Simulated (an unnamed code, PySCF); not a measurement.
Isomers of C4H10O: 1 is CC(C)(C)O, 2 is C(C(C)C)O; one conformer of each (the lowest of an xTB search), B3LYP-D3(BJ)/def2-TZVP minima.
Isomer 1 (charge 0, multiplicity 1):
```xyz
15

C      0.295    -1.244    -0.824
C     -0.017     0.115    -0.209
C      1.137     0.591     0.675
C     -1.324     0.067     0.583
O     -0.165     1.005    -1.329
H      1.211    -1.189    -1.413
H     -0.517    -1.555    -1.481
H      0.425    -1.998    -0.047
H      2.056     0.656     0.091
H      0.923     1.580     1.089
H      1.302    -0.091     1.511
H     -1.562     1.052     0.994
H     -1.255    -0.634     1.417
H     -2.145    -0.242    -0.064
H     -0.364     1.886    -0.992
```
Isomer 2 (charge 0, multiplicity 1):
```xyz
15

C     -1.151    -1.118    -0.197
C     -0.089    -0.029    -0.349
C     -0.634     1.345     0.035
C      1.149    -0.387     0.472
O      2.220     0.541     0.329
H     -2.030    -0.893    -0.803
H     -1.477    -1.197     0.843
H     -0.772    -2.095    -0.505
H      0.218     0.003    -1.403
H     -0.993     1.339     1.068
H     -1.470     1.629    -0.607
H      0.138     2.110    -0.045
H      1.483    -1.401     0.216
H      0.901    -0.382     1.536
H      2.508     0.534    -0.590
```

No zero-point or thermal terms.

Rows in 3-21G carry no dispersion term and start afresh at each structure.

The values were computed with the unnamed code with Gaussian orbitals; PySCF for 3-21G rows.

### Question
One of these levels gives 6.38 kcal/mol for the electronic energy of isomer 2 less that of isomer 1. Which?
A. revPBE/def2-TZVPP
B. B97M-V/def2-TZVPP
C. B3LYP/3-21G

### Answer
B, B97M-V/def2-TZVPP. The others give 4.36 (revPBE/def2-TZVPP), 5.62 (B3LYP/3-21G)
